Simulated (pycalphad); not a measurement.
# Mg-Al-Mn at 402 °C

Source of the numbers: pycalphad with the COST 507 light-alloy database (1999); pressure 1 atm. These are 1990s assessments: newer ones move some temperatures and phases. Amounts are mole fractions of atoms.

**Question.** What is the equilibrium state of Mg-8.895Al-2.684Mn (at.%)?

**Answer.** hcp 0.899 (1.7 Al, <0.01 Mn at.%); AL11MN4 0.101 (73.3 Al, 26.7 Mn at.%).

**Question.** What is the equilibrium state of Mg-6.411Al-0.2Mn (at.%)?

**Answer.** hcp 0.993 (5.9 Al, <0.01 Mn at.%); AL11MN4 0.007 (73.3 Al, 26.7 Mn at.%).

**Question.** What is the equilibrium state of Mg-11.38Al-9.516Mn (at.%)?

**Answer.** hcp 0.795 (0.55 Al, <0.01 Mn at.%); AL8MN5_D810 0.205 (53.5 Al, 46.5 Mn at.%).

**Question.** What is the equilibrium state of Mg-1.442Al-3.926Mn (at.%)?

**Answer.** hcp 0.947 (0.01 Al, 0.05 Mn at.%); β-Mn 0.053 (27.0 Al, 73.0 Mn at.%).

Database names, with the compositions (at.%) that they take in these runs: AL11MN4: Al 73 Mn 27; AL8MN5_D810: Al 50-59 Mn 41-50.
